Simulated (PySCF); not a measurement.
Gas-phase reaction: 2 AlH3 + Cl + AlCl2 → 3 AlH2Cl

Energies from PySCF, thermal terms from the rigid-rotor harmonic-oscillator model, ideal gas at 1 bar. † marks an energy on the PBE0/def2-TZVP geometry and frequencies; other levels use their own. CCSD(T) freezes the core. 6-31G* has spherical d functions here. Open shells (unrestricted): Cl (multiplicity 2), AlCl2 (multiplicity 2); the rest are closed-shell singlets. Spin-orbit splitting is ignored; it lowers the true energy and changes the entropy of Cl. B3LYP is the form with VWN-RPA correlation. AlH3, AlH2Cl: computed as isolated molecules; such fragments, hydroxides, amides, oligomers or adducts are transient or little studied in the gas. CCSD(T) isn't extrapolated to the basis-set limit.

| level | ΔH°(298 K), kJ |
|---|---|
| B3LYP/6-31G* | ___ |
| B3LYP/def2-TZVP† | -486 |
| BLYP/def2-TZVP† | -477 |
| CCSD(T)/def2-TZVPP† | ___ |
| HF/6-31G* | ___ |
| PBE/def2-SVP | -501 |
| PBE/def2-TZVP† | -495 |
| PBE0/def2-SVP† | ___ |
| LDA/def2-TZVP† | -550 |

**Question.** Complete the blanks.

**Answer.** 
- B3LYP/6-31G*, ΔH°(298 K), kJ: -475
- CCSD(T)/def2-TZVPP†, ΔH°(298 K), kJ: -498
- HF/6-31G*, ΔH°(298 K), kJ: -392
- PBE0/def2-SVP†, ΔH°(298 K), kJ: -499
